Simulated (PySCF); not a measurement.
Gas-phase reaction: 4 SiH2 + Si(NH2)4 ⇌ SiH4 + 4 HSiNH2

Computed with PySCF (xtb for GFN2) and rigid-rotor harmonic-oscillator thermochemistry at 1 bar. † marks an energy on the PBE0/def2-TZVP geometry and frequencies; other levels use their own. All species are closed-shell singlets. Si(NH2)4, HSiNH2: computed as isolated molecules; such fragments, hydroxides, amides, oligomers or adducts are transient or little studied in the gas.

```csv
level,"ΔH°(298 K), kJ"
GFN2-xTB,…
M06-2X/def2-TZVP†,-229
PBE/def2-SVP,-314
PBE0/def2-SVP†,-281
r2SCAN/def2-TZVP†,…
LDA/def2-TZVP†,…
ωB97M-V/def2-TZVP†,…
ωB97X-V/def2-TZVP†,-239
```

Q: Fill in the missing entries.

A: 
- GFN2-xTB, ΔH°(298 K), kJ: -159
- r2SCAN/def2-TZVP†, ΔH°(298 K), kJ: -265
- LDA/def2-TZVP†, ΔH°(298 K), kJ: -285
- ωB97M-V/def2-TZVP†, ΔH°(298 K), kJ: -239
